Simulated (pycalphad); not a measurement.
Computed with pycalphad from the COST 507 light-alloy database (1999), at 1 atm. The database dates from 1999; later assessments differ in places, in temperatures and in the compounds included. Phase fractions are per mole of atoms. Diffusion is slow at the low end, where real alloys seldom reach equilibrium.

Task: Give the equilibrium state of Ti-3.88Nb (at.%) at 950 K.

Result: 
```
T = 950.00 K, P = 101325 Pa, N = 1 mol of atoms
G = -42016 J/mol, H = 20092 J/mol, S = 65.38 J/(mol K)  (SER reference)
chemical potentials (J/mol): Ti -41694, Nb -49972
phase             fraction      x(Ti)      x(Nb)
HCP_A3              0.8892     0.9812     0.0188
BCC_A2              0.1108     0.8008     0.1992
```

BCC_A2 is bcc; HCP_A3 is hcp.
